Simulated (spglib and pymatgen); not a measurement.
## RbSbMoO6 structure problem

This cell was written in a non-standard basis with a shifted origin.

```yaml
crystal:
  lattice:
    - [0.00000, 10.29291, 0.00000]
    - [0.00000, 10.29291, -7.59945]
    - [-3.63122, -5.14645, 11.39918]
  atoms:
    - { symbol: Mo, position: [0.52639, 0.08219, 0.00878] }
    - { symbol: Mo, position: [0.00587, 0.58219, 0.00878] }
    - { symbol: O, position: [0.10564, 0.42748, 0.63302] }
    - { symbol: O, position: [0.60876, 0.05476, 0.38454] }
    - { symbol: O, position: [0.35412, 0.55476, 0.38454] }
    - { symbol: O, position: [0.73273, 0.17478, 0.38470] }
    - { symbol: O, position: [0.99027, 0.67478, 0.38470] }
    - { symbol: O, position: [0.36028, 0.92748, 0.63302] }
    - { symbol: O, position: [0.97128, 0.29923, 0.00878] }
    - { symbol: O, position: [0.12690, 0.79923, 0.00878] }
    - { symbol: O, position: [0.36212, 0.30331, 0.00878] }
    - { symbol: O, position: [0.72790, 0.80331, 0.00878] }
    - { symbol: O, position: [0.48457, 0.04702, 0.63286] }
    - { symbol: O, position: [0.74211, 0.54702, 0.63286] }
    - { symbol: Rb, position: [0.37143, 0.83874, 0.00878] }
    - { symbol: Rb, position: [0.64773, 0.33874, 0.00878] }
    - { symbol: Sb, position: [0.54799, 0.55033, 0.50878] }
    - { symbol: Sb, position: [0.54799, 0.05033, 0.50878] }
```

### Question
Determine the space group and list the independent atoms.

### Answer
Orthorhombic, point group mm2, Pearson symbol oI36; the primitive cell holds 18 atoms. Sites, in one of the equivalent choices of origin:

Space group Ima2 (No. 46); a = 7.262 Å, b = 10.293 Å, c = 7.599 Å, α = β = γ = 90.00°

| atom | site | symmetry | x | y | z |
|---|---|---|---|---|---|
| Rb | 4b | m.. | 0.2500 | 0.3619 | 0.4652 |
| Sb | 4a | ..2 | 0.0000 | 0.0000 | 0.5036 |
| Mo | 4b | m.. | 0.7500 | 0.2397 | 0.2218 |
| O | 4b | m.. | 0.7500 | 0.1829 | 0.0007 |
| O | 4b | m.. | 0.2500 | 0.4222 | 0.0048 |
| O | 8c | 1 | 0.5621 | 0.1273 | 0.3129 |
| O | 8c | 1 | 0.0620 | 0.6288 | 0.1931 |

The structure is the DFT-relaxed one (GGA, GGA+U or r2SCAN) of Materials Project entry mp-1219606. Analysis: spglib and pymatgen, 0.01 Å.
